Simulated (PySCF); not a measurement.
Gas-phase reaction: 2 TiCl3OH + 2 H2O2 = 2 TiCl2(OH)2 + 2 HCl + O2

Energies from PySCF, thermal terms from the rigid-rotor harmonic-oscillator model, ideal gas at 1 bar. S°(298 K) at PBE0/def2-TZVP differs from the NASA 1993 table for H2O2 (-8 J/mol/K); whether the harmonic model or the table's entry is off was not settled. † marks an energy on the PBE0/def2-TZVP geometry and frequencies; other levels use their own. MP2 freezes the core. 6-31G* has spherical d functions here. Open shells (unrestricted): O2 (multiplicity 3); the rest are closed-shell singlets. B3LYP is the form with VWN-RPA correlation. No R ln 2 is added for the mirror-image form of H2O2. TiCl3OH, TiCl2(OH)2: computed as isolated molecules; such fragments, hydroxides, amides, oligomers or adducts are transient or little studied in the gas. MP2 isn't extrapolated to the basis-set limit; its ΔH°(298 K) is -240.6 kJ in def2-SVP and -190.8 kJ in def2-TZVPP. The harmonic model lacks anharmonicity and excited electronic states, which grow with temperature; levels with a mode under 35 cm⁻¹ are left out. Internal rotation in H2O2 is treated as a harmonic vibration of one conformer, which makes the entropy rough. Soft modes under 120 cm⁻¹ make the harmonic entropy rough for TiCl3OH, TiCl2(OH)2.

ΔH° and ΔS° at 298 K: B3LYP/6-31G* -226 kJ, 116 J/K; BLYP/def2-TZVP† -203 kJ, 117 J/K; HF/def2-TZVP† -321 kJ, 117 J/K; M06-2X/def2-TZVP† -197 kJ, 117 J/K; MP2/def2-TZVPP† -191 kJ, 117 J/K.

With the heat capacities included, give log10 K (1 bar) at 1000, 1200, 1400, 1800, 2500 K from B3LYP/6-31G*, BLYP/def2-TZVP†, HF/def2-TZVP†, M06-2X/def2-TZVP†, MP2/def2-TZVPP†.


| T (K) | B3LYP/6-31G* | BLYP/def2-TZVP† | HF/def2-TZVP† | M06-2X/def2-TZVP† | MP2/def2-TZVPP† |
|---|---|---|---|---|---|
| 1000 | 18.3 | 17.1 | 23.3 | 16.9 | 16.5 |
| 1200 | 16.4 | 15.5 | 20.6 | 15.2 | 14.9 |
| 1400 | 15.0 | 14.3 | 18.7 | 14.1 | 13.8 |
| 1800 | 13.2 | 12.7 | 16.1 | 12.5 | 12.3 |
| 2500 | 11.4 | 11.1 | 13.6 | 11.0 | 10.9 |
